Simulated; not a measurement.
**1T-PbTe2 monolayer in a perpendicular field**

What dipole does a perpendicular field induce in the 1T-PbTe2 monolayer? A positive field points along +c.

Calculated with an electronic-structure code; plane-wave DFT, PBE-D3(BJ), built-in PAW.

## (1) The structure

The cell holds 3 atoms: 2 Te and 1 Pb. Cell: a = 3.875 Å, b = 3.875 Å, c = 37.173 Å, α = 90.0°, β = 90.0°, γ = 120.0°. Vacuum lies along c.

As a file:

```cif
data_structure
_symmetry_space_group_name_H-M 'P 1'
_symmetry_Int_Tables_number 1
_cell_length_a 3.8750
_cell_length_b 3.8750
_cell_length_c 37.1728
_cell_angle_alpha 90.000
_cell_angle_beta 90.000
_cell_angle_gamma 120.000
_cell_volume 483.40
loop_
_atom_site_label
_atom_site_type_symbol
_atom_site_fract_x
_atom_site_fract_y
_atom_site_fract_z
_atom_site_occupancy
Te1 Te 0.66667 0.33333 0.45867 1
Pb2 Pb 0.00000 0.00000 0.50000 1
Te3 Te 0.33333 0.66667 0.54133 1
```

## (2) Relaxing the slab

The starting cell is a guess, so the in-plane lattice and the atoms are relaxed first, with the slab cut off from its images along the normal.

Input file input.yaml:

```yaml
crystal:
  lattice:
    - [3.875042, 0.0, 0.0]
    - [-1.937521, 3.3558848127, 0.0]
    - [0.0, 0.0, 37.1727701923]
  atoms:
    - { symbol: Te, position: [0.6666666667, 0.3333333333, 0.4586690718] }
    - { symbol: Pb, position: [0.0, 0.0, 0.5] }
    - { symbol: Te, position: [0.3333333333, 0.6666666667, 0.5413309282] }
  periodic: [true, true, false]
kpoints:
  mp_grid: { grid: [12, 12, 1] }
hamiltonian:
  xc: pbe
  dispersion: d3bj
scf:
  occupations: { method: fermi_dirac, width: 0.05 }
  convergence: { dr2_threshold: 1.0e-09 }
relax:
  f_tol: 0.004
  max_steps: 90
  cell: {}
output:
  write_potential: true
  write_density: true
  volumetric_format: npy
```

The run is started by

```
dft run input.yaml --threads 2 --pin off --max-ram 3072MiB --backend cpu --events-out ev --progress --plain --runs-dir out
```

Numbers of over 12 decimals in the logs are rounded to 6 here.

The program printed:

```text
Warning: relax.cell: scf.convergence.dr2_threshold = 1e-9 eV is looser than the 1.75544004525e-10 eV advised for a relaxation that steers and ends on the stress (1e-10 eV for each atom of the cell: 3, times the square of relax.cell.stress_2d_tol = 0.05 N/m over 13.1 Å (the atoms' height at the walk's start and 5 Å past either face), 3.825e-2 GPa, over a crystal's default 0.05). What an SCF threshold leaves in a stress goes as its square root, and in the free energy as the threshold itself, and one threshold admits the most on a small cell: [figures from the program's tests cut] Set scf.convergence.dr2_threshold to 1.75544004525e-10 eV or tighter. [rest of the remark cut]
Engine: dft, x86_64-unknown-linux-gnu
Pseudopotentials: kind: paw
Pseudopotential: Te, paw, valence charge 16, recommended cutoff 420 eV (normal), Te.paw
Pseudopotential: Pb, paw, valence charge 14, recommended cutoff 420 eV (normal), Pb.paw
Functional definition: PBE
  parameter kappa = 0.804
  parameter beta = 0.066725
  exchange = pbe_x(kappa = kappa, mu = beta*pi^2/3)
  correlation = pbe_c(beta = beta)
Crystal: 3 atoms, lattice volume = 483.402 Å³
Basis set: ecut = 420 eV, 9557 PW (Γ), exchange–correlation on 54×54×500 points (8 copies of the dense FFT grid, shifted against one another)
Bands: 28, of which v1, the nominal top of the filled ones, is band 23 counted from 1 (22 counted from 0)
Symmetry: 12 space group operations
Space group: P-3m1 (ITA 164), of the structure as read, at distance tolerance 7.8e-5 Å
k-points: 19 of 144
Non-local potential: Te, projectors of the file, l = 0: 2, l = 1: 2, l = 2: 2, l = 3: 2
Non-local potential: Pb, projectors of the file, l = 0: 2, l = 1: 2, l = 2: 2, l = 3: 2
PAW form: soft (Blöchl's): semilocal exchange-correlation on the pseudo side does not see the compensation charge
PAW one-centre angular grid: Te, 590 points (default); XC on 64 Gauss nodes
PAW one-centre angular grid: Pb, 590 points (default); XC on 64 Gauss nodes
Initial density: superposition of atomic densities (neutral atoms: chi_scale 0, normalization atom), corrected by the library's trained network
Initial wavefunctions: pseudopotential atomic-orbital guess
Functional: x = pbe(κ = 0.804, μ = 0.219515), c = pbe(β = 0.066725)
SCF iter   1: F=—  HF=-25864.529182 eV  |F-HF|=—  |Δ(HF+E_count)|=         —  Δρ=1.07e-3  dr2=1.13e-2  ethr=1.77e-3  ⟨swp⟩=19.4  Hψ=4941  notcnv=0
preconditioner: auto → LDOS  [metal: Δε(μ)=0.028 eV  Ē_g=14.090 eV  σ=0.050 eV  W_gap=0.14  n_scr=20 (ndim 8)  ℏωp=8.6 eV  f_vac=0.802  D(μ)=2.05/eV (n_scr^D=10)  β→1.0]
SCF iter   2: F=—  HF=-25864.531114 eV  |F-HF|=—  |Δ(HF+E_count)|=   1.93e-3  Δρ=6.91e-4  dr2=3.94e-3  ethr=2.46e-5  ⟨swp⟩=3.8  Hψ=1625  notcnv=0  defer=5
SCF iter   3: F=—  HF=-25864.530537 eV  |F-HF|=—  |Δ(HF+E_count)|=   5.77e-4  Δρ=3.23e-4  dr2=7.27e-4  ethr=8.56e-6  ⟨swp⟩=3.0  Hψ=1184  notcnv=0  defer=5
SCF iter   4: F=—  HF=-25864.530405 eV  |F-HF|=—  |Δ(HF+E_count)|=   1.32e-4  Δρ=7.85e-5  dr2=6.54e-5  ethr=1.58e-6  ⟨swp⟩=3.2  Hψ=1223  notcnv=0  defer=5
SCF iter   5: F=—  HF=-25864.530412 eV  |F-HF|=—  |Δ(HF+E_count)|=   7.31e-6  Δρ=1.81e-5  dr2=2.53e-6  ethr=1.42e-7  ⟨swp⟩=3.6  Hψ=1084  notcnv=0  defer=5
SCF iter   6: F=—  HF=-25864.530393 eV  |F-HF|=—  |Δ(HF+E_count)|=   1.93e-5  Δρ=5.24e-6  dr2=2.14e-7  ethr=5.49e-9  ⟨swp⟩=3.7  Hψ=1332  notcnv=0  defer=5
SCF iter   7: F=—  HF=-25864.530393 eV  |F-HF|=—  |Δ(HF+E_count)|=   6.74e-8  Δρ=9.95e-7  dr2=4.66e-9  ethr=4.65e-10  ⟨swp⟩=3.0  Hψ=1090  notcnv=0  defer=5
SCF iter   8: F=-25864.530393 eV  HF=-25864.530393 eV  |F-HF|=3.33e-9  |Δ(HF+E_count)|=   3.81e-8  Δρ=1.81e-7  dr2=1.43e-10  ethr=2.17e-12  ⟨swp⟩=13.8  Hψ=4679  notcnv=0
SCF 1 converged in 8 iterations: F = -25864.530393 eV  dr2 = 1.43e-10
  greatest PAW one-centre occupation: 0.998 electrons in one spin orbital (limit 2), on the Te atom at site 2 (counted from 0), in its partial waves of l = 2
relax step   1: F+E_penalty+E_count = -25864.53039312 eV  Δ(F+E_penalty+E_count) = +0.000e0 eV  max|allowed force component| = 5.111e0 eV/Å  Δτ_max = 0.0000 Å  P = +16.497 N/m  Ω = 483.402 Å³  fix = [c, alpha, beta]  reactions: c +0.000 N/m  (8 SCF iters, accepted)
Crystal: 3 atoms, lattice volume = 491.322 Å³
Basis set: ecut = 420 eV, 9701 PW (Γ), exchange–correlation on 54×54×500 points (8 copies of the dense FFT grid, shifted against one another)
Initial density: handed on by an earlier stage of this run
Initial wavefunctions: those handed on with the density
iter 1 solved again at ethr=9.96e-5 eV; its pass at ethr=3.10e-3 eV (dr2=4.58e-2 eV) is discarded
SCF iter   1: F=—  HF=-25866.129517 eV  |F-HF|=—  |Δ(HF+E_count)|=         —  Δρ=3.12e-3  dr2=4.67e-2  ethr=9.96e-5  ⟨swp⟩=3.2  Hψ=4454  notcnv=0
preconditioner: auto → LDOS  [metal: Δε(μ)=0.031 eV  Ē_g=13.563 eV  σ=0.050 eV  W_gap=0.15  n_scr=20 (ndim 8)  ℏωp=8.5 eV  f_vac=0.790  D(μ)=2.08/eV (n_scr^D=10)  β→1.0]
SCF iter   2: F=—  HF=-25866.123464 eV  |F-HF|=—  |Δ(HF+E_count)|=   6.05e-3  Δρ=1.42e-3  dr2=9.86e-3  ethr=9.96e-5  ⟨swp⟩=3.5  Hψ=1240  notcnv=0
SCF iter   3: F=—  HF=-25866.121947 eV  |F-HF|=—  |Δ(HF+E_count)|=   1.52e-3  Δρ=5.87e-4  dr2=2.46e-3  ethr=2.14e-5  ⟨swp⟩=3.0  Hψ=1248  notcnv=0
SCF iter   4: F=—  HF=-25866.121434 eV  |F-HF|=—  |Δ(HF+E_count)|=   5.13e-4  Δρ=1.31e-4  dr2=1.26e-4  ethr=5.34e-6  ⟨swp⟩=2.7  Hψ=1100  notcnv=0
SCF iter   5: F=—  HF=-25866.121394 eV  |F-HF|=—  |Δ(HF+E_count)|=   4.02e-5  Δρ=4.11e-5  dr2=1.41e-5  ethr=2.74e-7  ⟨swp⟩=4.0  Hψ=1265  notcnv=0
SCF iter   6: F=—  HF=-25866.121405 eV  |F-HF|=—  |Δ(HF+E_count)|=   1.12e-5  Δρ=1.42e-5  dr2=9.71e-7  ethr=3.06e-8  ⟨swp⟩=3.9  Hψ=1232  notcnv=0
SCF iter   7: F=—  HF=-25866.121384 eV  |F-HF|=—  |Δ(HF+E_count)|=   2.08e-5  Δρ=2.09e-6  dr2=3.75e-8  ethr=2.11e-9  ⟨swp⟩=3.8  Hψ=1296  notcnv=0
SCF iter   8: F=—  HF=-25866.121384 eV  |F-HF|=—  |Δ(HF+E_count)|=   9.10e-8  Δρ=5.85e-7  dr2=2.33e-9  ethr=8.16e-11  ⟨swp⟩=3.8  Hψ=1156  notcnv=0
SCF iter   9: F=-25866.121384 eV  HF=-25866.121384 eV  |F-HF|=1.56e-9  |Δ(HF+E_count)|=   1.43e-8  Δρ=1.31e-7  dr2=8.19e-11  ethr=2.17e-12  ⟨swp⟩=12.2  Hψ=4032  notcnv=0
SCF 2 converged in 9 iterations: F = -25866.121384 eV  dr2 = 8.19e-11
relax step   2: F+E_penalty+E_count = -25866.12138446 eV  Δ(F+E_penalty+E_count) = -1.591e0 eV  max|allowed force component| = 2.255e0 eV/Å  Δτ_max = 0.1988 Å  P = +8.284 N/m  Ω = 491.322 Å³  energy of the carried Pulay correction = -2.670e-4 eV  fix = [c, alpha, beta]  reactions: c +0.000 N/m  (9 SCF iters, accepted)
Crystal: 3 atoms, lattice volume = 515.701 Å³
[...]
relax step   6: F+E_penalty+E_count = -25866.83129229 eV  Δ(F+E_penalty+E_count) = -9.813e-4 eV  max|allowed force component| = 1.823e-2 eV/Å  Δτ_max = 0.0087 Å  P = -0.139 N/m  Ω = 537.530 Å³  energy of the carried Pulay correction = -1.709e-3 eV  fix = [c, alpha, beta]  reactions: c -0.000 N/m  (7 SCF iters, accepted)
relax step   7: F+E_penalty+E_count = -25866.83220428 eV  Δ(F+E_penalty+E_count) = -9.120e-4 eV  max|allowed force component| = 2.486e-2 eV/Å  Δτ_max = 0.0084 Å  P = -0.148 N/m  Ω = 535.474 Å³  energy of the carried Pulay correction = -1.648e-3 eV  fix = [c, alpha, beta]  reactions: c -0.000 N/m  (7 SCF iters, accepted)
relax step   8: F+E_penalty+E_count = -25866.84328408 eV  Δ(F+E_penalty+E_count) = -1.108e-2 eV  max|allowed force component| = 6.460e-2 eV/Å  Δτ_max = 0.0591 Å  P = -0.297 N/m  Ω = 522.104 Å³  energy of the carried Pulay correction = -1.248e-3 eV  fix = [c, alpha, beta]  reactions: c -0.000 N/m  (8 SCF iters, accepted)
relax step   9: F+E_penalty+E_count = -25866.86284977 eV  Δ(F+E_penalty+E_count) = -1.957e-2 eV  max|allowed force component| = 3.639e-2 eV/Å  Δτ_max = 0.1148 Å  P = -0.477 N/m  Ω = 499.326 Å³  energy of the carried Pulay correction = -5.305e-4 eV  fix = [c, alpha, beta]  reactions: c -0.000 N/m  (8 SCF iters, accepted)
relax step  10: F+E_penalty+E_count = -25866.86263439 eV  Δ(F+E_penalty+E_count) = +2.154e-4 eV  max|allowed force component| = 1.024e-1 eV/Å  Δτ_max = 0.0819 Å  P = +0.078 N/m  Ω = 476.070 Å³  energy of the carried Pulay correction = +2.528e-4 eV  fix = [c, alpha, beta]  (8 SCF iters, rejected (line search))
relax step  11: F+E_penalty+E_count = -25866.86798208 eV  Δ(F+E_penalty+E_count) = -5.132e-3 eV  max|allowed force component| = 8.076e-3 eV/Å  Δτ_max = 0.0205 Å  P = -0.081 N/m  Ω = 488.406 Å³  energy of the carried Pulay correction = -1.694e-4 eV  fix = [c, alpha, beta]  reactions: c -0.000 N/m  (7 SCF iters, accepted)
relax step  12: F+E_penalty+E_count = -25866.86834097 eV  Δ(F+E_penalty+E_count) = -3.589e-4 eV  max|allowed force component| = 5.763e-3 eV/Å  Δτ_max = 0.0156 Å  P = +0.049 N/m  Ω = 483.670 Å³  energy of the carried Pulay correction = -9.123e-6 eV  fix = [c, alpha, beta]  reactions: c +0.000 N/m  (7 SCF iters, accepted)
relax step  13: F+E_penalty+E_count = -25866.86839075 eV  Δ(F+E_penalty+E_count) = -4.977e-5 eV  max|allowed force component| = 3.613e-4 eV/Å  Δτ_max = 0.0048 Å  P = +0.010 N/m  Ω = 485.066 Å³  energy of the carried Pulay correction = -5.661e-5 eV  fix = [c, alpha, beta]  reactions: c +0.000 N/m  (6 SCF iters, accepted)
Initial wavefunctions: pseudopotential atomic-orbital guess (no wavefunctions were taken with the density)
iter 1 solved again at ethr=2.03e-6 eV; its pass at ethr=3.10e-3 eV (dr2=9.34e-4 eV) is discarded
SCF iter   1: F=—  HF=-25866.867544 eV  |F-HF|=—  |Δ(HF+E_count)|=         —  Δρ=3.02e-5  dr2=9.65e-8  ethr=2.03e-6  ⟨swp⟩=5.4  Hψ=5683  notcnv=0
eigensolver tolerance schedule: the retry pair's looser diagonalisation over-reported the residual by 9681.20 of it (diagonalisation noise at an unbounded share of the residual, at the tolerance the schedule requests for it); recorded, not acted on — ethr = c·dr2/N_el stays at c = 1.0e-1
preconditioner: auto → LDOS  [metal: Δε(μ)=0.056 eV  Ē_g=12.605 eV  σ=0.050 eV  W_gap=0.26  n_scr=20 (ndim 8)  ℏωp=8.6 eV  f_vac=0.767  D(μ)=1.67/eV (n_scr^D=8)  β→1.0]
SCF iter   2: F=—  HF=-25866.868438 eV  |F-HF|=—  |Δ(HF+E_count)|=   8.93e-4  Δρ=1.05e-6  dr2=4.46e-9  ethr=2.10e-10  ⟨swp⟩=5.6  Hψ=1955  notcnv=0
SCF iter   3: F=—  HF=-25866.868437 eV  |F-HF|=—  |Δ(HF+E_count)|=   5.19e-7  Δρ=4.52e-7  dr2=1.10e-9  ethr=2.17e-12  ⟨swp⟩=21.1  Hψ=5106  notcnv=0
SCF iter   4: F=-25866.868438 eV  HF=-25866.868438 eV  |F-HF|=5.39e-8  |Δ(HF+E_count)|=   4.70e-7  Δρ=8.59e-8  dr2=3.81e-11  ethr=2.17e-12  ⟨swp⟩=13.2  Hψ=3595  notcnv=0
SCF 14 converged in 4 iterations: F = -25866.868438 eV  dr2 = 3.81e-11
relax step  14: F+E_penalty+E_count = -25866.86843760 eV  Δ(F+E_penalty+E_count) = -4.685e-5 eV  max|allowed force component| = 3.626e-4 eV/Å  Δτ_max = 0.0000 Å  P = +0.007 N/m  Ω = 485.066 Å³  fix = [c, alpha, beta]  reactions: c +0.000 N/m  stress off target by 6.93e-3 N/m on what of the cell is left free  SCF on the basis re-selected at this cell (its energy is not comparable with the rows above)  (4 SCF iters)
basis re-selected at this cell: Δ(F+E_penalty+E_count) = -4.685e-5 eV, ΔP = -0.003 N/m vs the last step (what re-selecting the basis moved, of the pressure what is left beyond the Pulay correction that the steps carried, after the strain that the cell walked since its last selection, with what the two solves' SCF thresholds leave and, on support functions, any second-order correction that the steps lacked; it is no m [...]
WARN: The input density's exchange-correlation potential varies sharply where the density is thin. Do not read a vacuum level from v_tot or v_xc, or from such a field of the output density. On a cell that repeats whose density bears no net charge and no dipole along the vacuum's axis use v_es (v_loc + v_h of the components); under efield.dipole_correction with no amplitude use v_es + v_field, which holds any external [...]
SCF converged after 4 iterations
Free energy (F): -25866.868438 eV
Harris-Foulkes:  -25866.868438 eV  (|F-HF|=5.39e-8)
Internal energy: -25866.852665 eV  (E = F + TS)
E sigma→0 (E₀):  -25866.860551 eV
Entropy (-TS):   -0.015773 eV (-5.258 meV/atom)
Fermi energy:    -5.090406 eV
--- Per-component energies (eV) ---
  E_band       = -1204.180732
  E_kinetic    = 648.424962
  E_local      = -107952.126127  (includes V_loc(G=0)·N_el)
  E_nonlocal   = -270.479792
  E_hartree    = 53901.715835
  E_xc         = -468.017647
  E_vxc        = -338.844558  (∫ρ·V_xc dr)
  E_paw        = -19730.221379  (= ΣΔE_a)
  E_vpaw       = -1094.586401  (= ΣTr[D̂ρ^β])
  E_aug_tail   = -0.000319  (compensation charges beyond the density's cutoff)
  E_ewald      = 48004.772630
  E_disp       = -0.920828  (pairwise vdW)
  E_smearing   = -0.015773  (= −TS)
  E_closure    = -0.000000  (closes the sum)
  Σ components = -25866.868438   (vs F -25866.868438, Δ=0.00e0)
--- Forces (eV/Å), atoms counted from 1 ---
  atom   1  Te     0.00000000    -0.00000000     0.00036258
  atom   2  Pb     0.00000000     0.00000000     0.00000000
  atom   3  Te     0.00000000     0.00000000    -0.00036258
  max |Σ_I F_I| component: 1.45e-19 eV/Å
--- 2D stress c σ (N/m, compression-positive) ---
        0.006928      -0.000000       0.000000
       -0.000000       0.006928       0.000000
        0.000000       0.000000       0.000000
  P = ½ c Tr σ = 0.0069 N/m
--- Band table (eV; the first three rows and the last of 19) ---
  k-point 0: bands = [... 19 lower, -4.8662, -4.4308, -4.4308, -4.1281, -4.1281, -1.3017, -0.6674, -0.6674, ... 1 higher]
  k-point 1: bands = [... 19 lower, -5.4317, -4.7157, -4.6016, -4.2728, -4.1972, -1.2637, -0.9042, -0.6058, ... 1 higher]
  k-point 2: bands = [... 19 lower, -6.4665, -5.7356, -4.9874, -4.3959, -4.3841, -1.9877, -0.5537, -0.4920, ... 1 higher]
  k-point 18: bands = [... 19 lower, -8.2927, -8.2927, -6.5371, -6.5371, -5.9102, -2.4481, -2.4481, -1.1002, ... 1 higher]
  the weakly bound empty levels are not read free of the cell's end (no_gap_told)
--- Relaxed structure (13 steps of the walk, 12 accepted, 1 SCFs on fresh bases) ---
  F+E_penalty+E_count = -25866.86843760 eV   max|allowed force component| = 3.626e-4 eV/Å   (the final SCF, on the basis selected at the relaxed cell)
  cell:  # Å, volume = 485.0659 Å³
    - [3.881706, 0.0, 0.0]
    - [-1.940853, 3.361656, 0.0]
    - [0.0, 0.0, 37.1727701923]
  atoms:
    - { symbol: Te, position: [0.666667, 0.333333, 0.441180] }
    - { symbol: Pb, position: [0, 0, 0.5] }
    - { symbol: Te, position: [0.333333, 0.666667, 0.558820] }
```

Elapsed: 3.1 min, on 2 threads of Intel Xeon at 2.70GHz, shared host; peak memory 0.8 GiB.

Step by step:

| step | energy less that of the first step (eV) | largest force component (eV/Å) | volume (Å³) |
| --- | --- | --- | --- |
| 1 | 0.0000 | 5.1112 | 483.40 |
| 2 | -1.5910 | 2.2548 | 491.32 |
| 3 | -2.1655 | 0.7956 | 515.70 |
| 4 | -2.2836 | 0.2538 | 534.11 |
| 5 | -2.2999 | 0.0080 | 540.21 |
| 6 | -2.3009 | 0.0182 | 537.53 |
| 7 | -2.3018 | 0.0249 | 535.47 |
| 8 | -2.3129 | 0.0646 | 522.10 |
| 9 | -2.3325 | 0.0364 | 499.33 |
| 10 | -2.3322 | 0.1024 | 476.07 |
| 11 | -2.3376 | 0.0081 | 488.41 |
| 12 | -2.3379 | 0.0058 | 483.67 |
| 13 | -2.3380 | 0.0004 | 485.07 |
| 14* | -2.3380 | 0.0004 | 485.07 |

Relaxation steps marked * repeat the geometry before them on a plane-wave basis chosen anew for their cell, so energy and pressure can jump there. Relaxation step 10 was tried and not accepted.

Forces are held to the 12 operations that the run works with; a distortion that breaks them can't arise in this run.

| cell as run | before | after | change |
| --- | --- | --- | --- |
| a (Å) | 3.875 | 3.882 | +0.2 % |
| b (Å) | 3.875 | 3.882 | +0.2 % |

The atoms that moved most (Å, along periodic axes as changes of fractional coordinates times the final cell, across vacuum about the mean position):

| atom | dx | dy | dz | length |
| --- | --- | --- | --- | --- |
| Te1 | 0.000 | 0.000 | -0.650 | 0.650 |
| Te3 | 0.000 | 0.000 | 0.650 | 0.650 |

The relaxed structure:

```xyz
3
Lattice="3.8817 0.0000 0.0000 -1.9409 3.3617 0.0000 0.0000 0.0000 37.1728" Properties=species:S:1:pos:R:3
Te    1.9409    1.1206   16.3999
Pb    0.0000    0.0000   18.5864
Te    0.0000    2.2411   20.7729
```

This step gave:

```yaml
energy_at_zero_smearing: -25866.8606 eV
```

The lattice constant a goes from 3.875 to 3.882 Å.

(Continued in part 2 of 2.)

[Logs are printed without paths, hosts, clocks, repeated set-up lines and the standing remarks that a program may print on its own settings, such as how far it seeks lower states.]

[Hosts, paths, dates, database ids (printed as entryN), source tags and the programs' standing remarks are cut or masked in the printed files.]

[Maps of the electrostatic potential energy from the program leave out the sawtooth potential of an applied field or a dipole correction, so their vacuum need not be flat; planar profiles and work functions include it.]
